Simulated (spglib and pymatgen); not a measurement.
Data:

```xyz
6
Lattice="5.1488 0.0000 0.0000 -2.5744 4.4590 0.0000 0.0000 0.0000 3.8694" Properties=species:S:1:pos:R:3 pbc="T T T"
Ce     0.0000     0.0000     0.0000
Zn     0.0000     2.9727     0.0000
Zn     2.5744     1.4863     0.0000
Ni     2.5744     0.0000     1.9347
Ni     1.2872     2.2295     1.9347
Ni    -1.2872     2.2295     1.9347
```

### Question
Determine the space group and list the independent atoms.

### Answer
Hexagonal, point group 6/mmm, Pearson symbol hP6; the primitive cell holds 6 atoms. Sites, in one of the equivalent choices of origin:

Space group P6/mmm (No. 191); a = b = 5.1488 Å, c = 3.8694 Å, α = β = 90.00°, γ = 120.00°

```tsv
atom	site	symmetry	x	y	z
Ce	1a	6/mmm	0.0000	0.0000	0.0000
Zn	2c	-6m2	0.3333	0.6667	0.0000
Ni	3g	mmm	0.5000	0.5000	0.5000
```

The structure is the DFT-relaxed one (GGA, GGA+U or r2SCAN) of Materials Project entry mp-1226538. (spglib and pymatgen; tolerance 0.01 Å.)
